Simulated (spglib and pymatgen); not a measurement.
Fe3NiAs4: one structure

```
CELL_PARAMETERS angstrom
      5.22539     0.00000     0.00000
      0.00000     3.43333     0.00000
     -0.03656     0.00000     5.88019
ATOMIC_POSITIONS crystal
  Fe 0.99762 0.50000 0.79991
  Fe 0.50017 0.00000 0.29047
  Fe 0.99986 0.00000 0.20283
  Ni 0.49993 0.50000 0.70101
  As 0.70823 0.50000 0.09112
  As 0.19513 0.50000 0.41390
  As 0.29130 0.00000 0.92111
  As 0.80775 0.00000 0.57966
```

### Question
Find the space group, the conventional cell and the occupied Wyckoff positions.

### Answer
Monoclinic, point group m, Pearson symbol mP8; the primitive cell holds 8 atoms. Sites, in one of the equivalent choices of origin:

Space group Pm (No. 6); a = 5.225 Å, b = 3.433 Å, c = 5.880 Å, α = γ = 90.00°, β = 90.36°

```csv
atom,site,symmetry,x,y,z
Fe,1b,m,0.9976,0.5000,0.7999
Fe,1a,m,0.5002,0.0000,0.2905
Fe,1a,m,0.9999,0.0000,0.2028
Ni,1b,m,0.4999,0.5000,0.7010
As,1b,m,0.7082,0.5000,0.0911
As,1b,m,0.1951,0.5000,0.4139
As,1a,m,0.2913,0.0000,0.9211
As,1a,m,0.8077,0.0000,0.5797
```

Structure: Materials Project mp-1224770, relaxed with DFT. By spglib and pymatgen, symprec 0.01 Å.
